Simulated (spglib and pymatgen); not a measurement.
An unreduced description of a crystal follows.

```
CELL_PARAMETERS angstrom
      5.61182     0.00000     0.00000
      0.00000     7.67266    -5.27252
      0.00000     0.00000     5.27252
ATOMIC_POSITIONS crystal
  Fe 0.94856 0.80188 0.88859
  Fe 0.94856 0.30188 0.38859
  Fe 0.44856 0.80188 0.38859
  Fe 0.44856 0.30188 0.88859
  O  0.49748 0.55188 0.26366
  O  0.64056 0.73821 0.01384
  O  0.25656 0.23821 0.13600
  O  0.39964 0.05188 0.51352
  O  0.99748 0.55188 0.51352
  O  0.25656 0.86555 0.76334
  O  0.64056 0.36555 0.64118
  O  0.75656 0.86555 0.64118
  O  0.14056 0.73821 0.13600
  O  0.14056 0.36555 0.76334
  O  0.75656 0.23821 0.01384
  O  0.89964 0.05188 0.26366
  Tm 0.52017 0.05188 0.11748
  Tm 0.87695 0.55188 0.11748
  Tm 0.37695 0.55188 0.65970
  Tm 0.02017 0.05188 0.65970
```

Task: Reduce this cell to its standard setting and name the space group.

Result: Orthorhombic, point group mmm, Pearson symbol oP20; the primitive cell holds 20 atoms. Sites, in one of the equivalent choices of origin:

Space group Pnma (No. 62); a = 5.6118 Å, b = 7.6727 Å, c = 5.2725 Å, α = 90.00°, β = 90.00°, γ = 90.00°

```
atom  site  symmetry       x       y       z
----  ----  --------  ------  ------  ------
Tm      4c       .m.  0.0716  0.2500  0.9789
Fe      4b        -1  0.0000  0.0000  0.5000
O       8d         1  0.1920  0.5637  0.1889
O       4c       .m.  0.4511  0.2500  0.1251
```

Structure: Materials Project mp-20651, relaxed with DFT. Analysis: spglib and pymatgen, 0.01 Å.
